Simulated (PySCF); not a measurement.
Gas-phase reaction: GeH4 + 2 Cl → GeH2Cl2 + 2 H

Computed with PySCF and rigid-rotor harmonic-oscillator thermochemistry at 1 bar. † marks an energy on the PBE0/def2-TZVP geometry and frequencies; other levels use their own. CCSD(T) freezes the core. 6-31G* has spherical d functions here. Open shells (unrestricted): Cl (multiplicity 2, electronic degeneracy 6), H (multiplicity 2); the rest are closed-shell singlets. Spin-orbit splitting is ignored; it lowers the true energy and changes the entropy of Cl. B3LYP is the form with VWN-RPA correlation. Ge: all electrons, no relativistic terms. CCSD(T) isn't extrapolated to the basis-set limit; its ΔH°(298 K) is -60.4 kJ in def2-SVP and -89.2 kJ in def2-TZVPP. The harmonic model lacks anharmonicity and excited electronic states, which grow with temperature; levels with a mode under 35 cm⁻¹ are left out.

```
level               ΔE electronic, kJ  ΔH°(298 K), kJ  ΔS°(298 K), J/K  ΔG°(1200 K), kJ
------------------  -----------------  --------------  ---------------  ---------------
B3LYP/6-31G*                      -37             -62              -22              -49
CCSD(T)/def2-SVP†                 -35             -60              -24              -47
HF/6-31G*                         -11             -37              -24              -23
M06-2X/def2-TZVP†                -115            -140              -24             -127
PBE/def2-TZVP†                   -112            -137              -24             -123
PBE0/def2-QZVP†                   -98            -123              -24             -109
r2SCAN/def2-TZVP†                 -98            -123              -24             -109
ωB97M-V/def2-TZVP†                -93            -118              -24             -104
```
ΔH° is lowest at M06-2X/def2-TZVP† and highest at HF/6-31G*. No reference value is set beside these.
